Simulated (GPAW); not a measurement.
**Magnetic state of EuP2Pd2 from several starts**

Aim: find out whether EuP2Pd2 carries moments, and which collinear order costs least.

Calculated with GPAW 26.7.0; PBE with U = 6 eV on Eu f; plane waves with GPAW's PAW setups, scalar-relativistic.

Most raw output is cut from this account.

### 1. Set-up

The structure is tetragonal, space group I4/mmm (No. 139). Conventional cell: a = 4.186 Å, b = 4.186 Å, c = 9.797 Å, α = 90.00°, β = 90.00°, γ = 90.00°. Nearest to Eu lie 10 P at 3.16 to 3.80 Å and 8 Pd at 3.22 Å. Nearest to P lie 1 P at 2.20 Å and 4 Pd at 2.49 Å and 5 Eu at 3.16 to 3.80 Å. Nearest to Pd lie 4 P at 2.49 Å and 4 Pd at 2.96 Å and 4 Eu at 3.22 Å. Farther neighbours are not listed.

The cell comes from a database of computed structures and need not be the stable phase.

### 2. Start 1: ferro +

The parallel start comes first: it fits the smallest cell, keeps the most symmetry and shows whether parallel moments form. A Hubbard U of customary size acts on the open shell; it was not fitted to this crystal.

order1.py reads:

```python
import json
import numpy as np
from ase import Atoms
from ase.parallel import paropen, parprint
from gpaw import GPAW

atoms = Atoms(['Eu', 'P', 'P', 'Pd', 'Pd'],
    cell=[[-2.09318484, 2.09318484, 4.89870229],
         [2.09318484, -2.09318484, 4.89870229],
         [2.09318484, 2.09318484, -4.89870229]],
    scaled_positions=[[0.0, 0.0, 0.0],
         [0.38753094, 0.38753094, 0.0],
         [0.61246906, 0.61246906, 0.0],
         [0.25, 0.75, 0.5],
         [0.75, 0.25, 0.5]],
    pbc=True,
    magmoms=[7.0, 0.0, 0.0, 0.0, 0.0])
atoms.calc = GPAW(mode={'name': 'pw', 'ecut': 700},
    xc='PBE',
    kpts={'size': (10, 10, 10), 'gamma': True},
    occupations={'name': 'fermi-dirac', 'width': 0.05},
    convergence={'density': 1e-05, 'energy': 1e-05},
    maxiter=200,
    setups={'Eu': ':f,6.0'},
    symmetry={'tolerance': 1e-4},
    txt='order1.txt')
e = atoms.get_potential_energy(force_consistent=True)
res = {'free_energy': e, 'energy_sigma0': atoms.get_potential_energy(), 'fermi_energy': atoms.calc.get_fermi_level()}
res['moments'] = atoms.get_magnetic_moments().tolist()
res['total'] = atoms.get_magnetic_moment()
parprint('site moments (muB):', np.round(res['moments'], 3))
parprint(f"total moment: {res['total']:.3f} muB")
parprint(f'free energy: {e:.6f} eV')
atoms.calc.write('order1.gpw')
with paropen('results.json', 'w') as f:
    json.dump(res, f)
```

On the command line:

```bash
$ OMP_NUM_THREADS=1 mpirun -n 8 gpaw python order1.py > order1.log
```

The job ended after 2.7 min (8 MPI ranks of Arm Neoverse V2, shared host; peak memory 3 GiB; 21 min of CPU time).

Spin moment in the augmentation sphere by atom:

| atom | spin moment in the augmentation sphere (μB) |
| --- | --- |
| Eu1 | 6.74 |
| P2 | -0.02 |
| P3 | -0.02 |
| Pd4 | -0.01 |
| Pd5 | -0.01 |

Read from the output:

```
magnetization : 6.959 μB
final state   : ferromagnetic
```

After 15 cycles the largest moment stands at 6.74 μB.

### 3. Start 2: antiferro q=(1/2,1/2,1/2) +-

An opposed order shows whether the pairs that it reverses prefer unlike signs.

The cell is doubled to 10 atoms to hold this order. Its mesh is chosen so that both cells sample the same points.

order2.py reads:

```python
import json
import numpy as np
from ase import Atoms
from ase.parallel import paropen, parprint
from gpaw import GPAW

atoms = Atoms(['Eu', 'Eu', 'P', 'P', 'P', 'P', 'Pd', 'Pd', 'Pd', 'Pd'],
    cell=[[-4.18636968, 4.18636968, 9.79740458],
         [0.0, 0.0, 9.79740458],
         [0.0, 4.18636968, 0.0]],
    scaled_positions=[[0.0, 0.0, 0.0],
         [0.5, 0.0, 0.0],
         [0.0, 0.38753094, 0.0],
         [0.5, 0.38753094, 0.0],
         [0.0, 0.61246906, 0.0],
         [0.5, 0.61246906, 0.0],
         [0.5, 0.75, 0.5],
         [0.0, 0.75, 0.5],
         [0.0, 0.25, 0.5],
         [0.5, 0.25, 0.5]],
    pbc=True,
    magmoms=[7.0, -7.0, 0.0, 0.0, 0.0, 0.0, 0.0, 0.0, 0.0, 0.0])
atoms.calc = GPAW(mode={'name': 'pw', 'ecut': 700},
    xc='PBE',
    kpts={'size': (5, 10, 10), 'gamma': True},
    occupations={'name': 'fermi-dirac', 'width': 0.05},
    convergence={'density': 1e-05, 'energy': 1e-05},
    maxiter=200,
    setups={'Eu': ':f,6.0'},
    symmetry={'tolerance': 1e-4},
    txt='order2.txt')
e = atoms.get_potential_energy(force_consistent=True)
res = {'free_energy': e, 'energy_sigma0': atoms.get_potential_energy(), 'fermi_energy': atoms.calc.get_fermi_level()}
res['moments'] = atoms.get_magnetic_moments().tolist()
res['total'] = atoms.get_magnetic_moment()
parprint('site moments (muB):', np.round(res['moments'], 3))
parprint(f"total moment: {res['total']:.3f} muB")
parprint(f'free energy: {e:.6f} eV')
atoms.calc.write('order2.gpw')
with paropen('results.json', 'w') as f:
    json.dump(res, f)
```

On the command line:

```bash
$ OMP_NUM_THREADS=1 mpirun -n 8 gpaw python order2.py > order2.log
```

It took 25 min on 8 MPI ranks; peak memory 13 GiB.

The program warns that the cell vectors are strongly skewed. A reduced cell would be the safer input.

The run was cut off at its time limit.

The skewed cell forces a large grid; a reduced cell would run far faster.

### 4. Order 3, typed as no spin polarisation

A run without seeds gives the energy of the state without moments.

nospin.py reads:

```python
import json
import numpy as np
from ase import Atoms
from ase.parallel import paropen, parprint
from gpaw import GPAW

atoms = Atoms(['Eu', 'P', 'P', 'Pd', 'Pd'],
    cell=[[-2.09318484, 2.09318484, 4.89870229],
         [2.09318484, -2.09318484, 4.89870229],
         [2.09318484, 2.09318484, -4.89870229]],
    scaled_positions=[[0.0, 0.0, 0.0],
         [0.38753094, 0.38753094, 0.0],
         [0.61246906, 0.61246906, 0.0],
         [0.25, 0.75, 0.5],
         [0.75, 0.25, 0.5]],
    pbc=True)
atoms.calc = GPAW(mode={'name': 'pw', 'ecut': 700},
    xc='PBE',
    kpts={'size': (10, 10, 10), 'gamma': True},
    occupations={'name': 'fermi-dirac', 'width': 0.05},
    convergence={'density': 1e-05, 'energy': 1e-05},
    maxiter=200,
    setups={'Eu': ':f,6.0'},
    symmetry={'tolerance': 1e-4},
    txt='nospin.txt')
e = atoms.get_potential_energy(force_consistent=True)
res = {'free_energy': e, 'energy_sigma0': atoms.get_potential_energy(), 'fermi_energy': atoms.calc.get_fermi_level()}
parprint(f'free energy: {e:.6f} eV')
atoms.calc.write('nospin.gpw')
with paropen('results.json', 'w') as f:
    json.dump(res, f)
```

On the command line:

```bash
$ OMP_NUM_THREADS=1 mpirun -n 8 gpaw python nospin.py > nospin.log
```

Wall time 2.4 min (8 MPI ranks); peak memory 2.5 GiB.

Read from the output:

```
final state : non-magnetic (no spin polarisation)
```

It lies 9857 meV a seeded atom over the first start.

### 5. The states side by side

These are free energies at a smearing of 0.05 eV, so its entropy term is in the differences. They are divided by the number of seeded atoms, so that cells of unlike size compare. Wavevectors q in the names are fractions of the reciprocal vectors of the first run's cell.

Orders:

| start | final state | typed order kept | energy over the lowest (meV a seeded atom) | largest site moment (μB) | net moment (μB a primitive cell) | mesh matched | CPU time (s) |
| --- | --- | --- | --- | --- | --- | --- | --- |
| ferro + | ferromagnetic | yes | 0 | 6.738 | 6.959 | yes | 1278 |
| no spin polarisation | non-magnetic | - | 9857 | 0 | 0 | yes | 1131 |

### 6. Summary of results

| Property | Result |
| --- | --- |
| lower run | with moments |
| largest site moment | 6.74 μB |
| next state | non-magnetic, 9857 meV a seeded atom higher |
| run without spin seeds, over the lowest | 9857 meV a seeded atom |

What this shows: No opposed order could be compared. The parallel start holds moments up to 6.74 μB. 1 start gave no converged result and is missing from the ranking; where cut off, the energy had nearly settled, -0.8 meV a seeded atom from the lowest, so the ranking at the top is open. Under a U a spinless open shell is left with part-filled orbitals, which the U penalises, so its energy is no clean measure of what the moments gain. No antiferromagnetic order was obtained, so the session says nothing on how the moments order. The f shell is half filled, so the spin-only picture is fair.

[Logs and program files are shortened in this print: banners, set-up blocks, solver, clock and traceback lines can be left out without a mark of their own.]

[Logs are printed without paths, hosts, clocks, repeated set-up lines and the standing remarks that a program may print on its own settings, such as how far it seeks lower states.]

[Hosts, paths, dates, database ids (printed as entryN), source tags and the programs' standing remarks are cut or masked in the printed files.]

[Where a cell is said to come from a database of computed structures, the database is the Materials Project.]
